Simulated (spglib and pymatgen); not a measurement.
Space group I4/m (No. 87); a = 5.6081 Å, b = 5.6081 Å, c = 8.0307 Å, α = 90.00°, β = 90.00°, γ = 90.00°

```
atom  site  symmetry       x       y       z
----  ----  --------  ------  ------  ------
Sr      4d      -4..  0.0000  0.5000  0.2500
Ni      2a     4/m..  0.0000  0.0000  0.0000
Ir      2b     4/m..  0.0000  0.0000  0.5000
O       4e       4..  0.0000  0.0000  0.2565
O       8h       m..  0.2896  0.2228  0.0000
```

In the conventional cell, repeated periodically, the Ir atom at (0.0000, 0.0000, 0.5000) of the first cell is removed; no atom relaxes.

Task: Which space group has the crystal after this change?

Result: Tetragonal, point group 4/m (order 8, from 8), Pearson symbol tP19. Geometry alone; nothing is said of energy. Sites in one of the equivalent settings:

Space group P4/m (No. 83); a = 5.6081 Å, b = 5.6081 Å, c = 8.0307 Å, α = 90.00°, β = 90.00°, γ = 90.00°

```csv
atom,site,symmetry,x,y,z
Sr,4i,2..,0.0000,0.5000,0.2500
Ni,1a,4/m..,0.0000,0.0000,0.0000
Ir,1c,4/m..,0.5000,0.5000,0.0000
O,2g,4..,0.0000,0.0000,0.2565
O,2h,4..,0.5000,0.5000,0.2435
O,4j,m..,0.2896,0.2228,0.0000
Ni,1d,4/m..,0.5000,0.5000,0.5000
O,4k,m..,0.2104,0.2772,0.5000
```

Structure: Materials Project mp-1078518, relaxed with DFT. Analysis: spglib and pymatgen, 0.01 Å.
